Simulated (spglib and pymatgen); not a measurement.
## HfPOs: one structure

Space group P-62m (No. 189); a = b = 6.3854 Å, c = 3.8217 Å, α = β = 90.00°, γ = 120.00°

```tsv
atom	site	symmetry	x	y	z
Hf	3g	m2m	0.4167	0.4167	0.5000
P	2c	-6..	0.3333	0.6667	0.0000
P	1b	-62m	0.0000	0.0000	0.5000
Os	3f	m2m	0.0000	0.2488	0.0000
```

### Question
List the strongest reflections for Cu Kα1 radiation (λ = 1.54056 Å).

### Answer
Simulated powder pattern, Cu Kα1, λ = 1.54056 Å (kinematic, ideal powder, no thermal factors, no anomalous dispersion; the 30 strongest lines at most, above 1 %, up to 2θ = 90°):

```tsv
2θ (°)	I/Imax (%)	hkl
16.01	2.7	(1 0 -1 0)
27.92	19	(1 1 -2 0)
28.36	26	(1 0 -1 1)
32.35	3.9	(2 0 -2 0)
36.65	100	(1 1 -2 1)
40.22	57	(2 0 -2 1)
43.25	57	(2 1 -3 0)
47.55	23	(0002)
49.40	8.6	(3 0 -3 0)
49.68	8.8	(2 1 -3 1)
56.04	6.3	(1 1 -2 2)
58.68	1.5	(2 0 -2 2)
60.29	8.6	(3 1 -4 0)
63.06	3.5	(2 2 -4 1)
65.53	24	(3 1 -4 1)
66.21	33	(2 1 -3 2)
67.72	5.5	(4 0 -4 0)
70.99	5.9	(3 0 -3 2)
72.67	7.3	(4 0 -4 1)
74.77	2.6	(3 2 -5 0)
76.70	1.7	(1 0 -1 3)
79.33	1.3	(4 1 -5 0)
79.55	19	(3 2 -5 1)
80.18	7.7	(3 1 -4 2)
81.24	11	(1 1 -2 3)
83.48	7.2	(2 0 -2 3)
84.04	4.9	(4 1 -5 1)
86.90	5.9	(4 0 -4 2)
88.29	4.2	(5 0 -5 0)
```

Coordinates from mp-1080463 of the Materials Project (computed, not measured). By spglib and pymatgen, symprec 0.01 Å.
